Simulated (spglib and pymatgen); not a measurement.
```cif
data_Er2Os4Si4
_chemical_formula_sum 'Er2 Si4 Os4'
_space_group_name_H-M_alt 'I4/mmm'
_space_group_IT_number 139
_space_group_name_Hall '-I 4 2'
_cell_length_a 4.16289
_cell_length_b 4.16289
_cell_length_c 9.51762
_cell_angle_alpha 90.000
_cell_angle_beta 90.000
_cell_angle_gamma 90.000
loop_
_atom_site_label
_atom_site_type_symbol
_atom_site_symmetry_multiplicity
_atom_site_Wyckoff_symbol
_atom_site_fract_x
_atom_site_fract_y
_atom_site_fract_z
_atom_site_occupancy
Er1 Er 2 a 0.00000 0.00000 0.00000 1
Si1 Si 4 e 0.00000 0.00000 0.37118 1
Os1 Os 4 d 0.00000 0.50000 0.25000 1
```

Q: Do the factor-group analysis of the Γ-point phonons.

A: Point group 4/mmm, 5 atoms in the primitive cell, 15 modes. Γ = A1g + B1g + 2Eg + 3A2u + 3Eu. Acoustic: A2u + Eu. IR active: 2A2u + 2Eu. Raman active: A1g + B1g + 2Eg. Silent: none. (Labels as in phonopy's character tables, standard setting.)

Q: State what symmetry allows for the dielectric, piezoelectric and elastic tensors.

A: 
```
Property                                                                               Result
------------------------  -------------------------------------------------------------------
Point group                                                                             4/mmm
Centre of inversion                                                                       yes
Chiral (Sohncke) group                                                                     no
Spontaneous polarisation                                                            forbidden
Dielectric tensor                                       2 independent; non-zero ε11, ε22, ε33
Piezoelectric tensor                                                                 all zero
Elastic tensor            6 independent; non-zero C11, C12, C13, C22, C23, C33, C44, C55, C66
```

(Cartesian frame: a along x, b in the xy plane; Voigt indices.)

Structure: Materials Project mp-3958, relaxed with DFT. (spglib and pymatgen; tolerance 0.01 Å.)
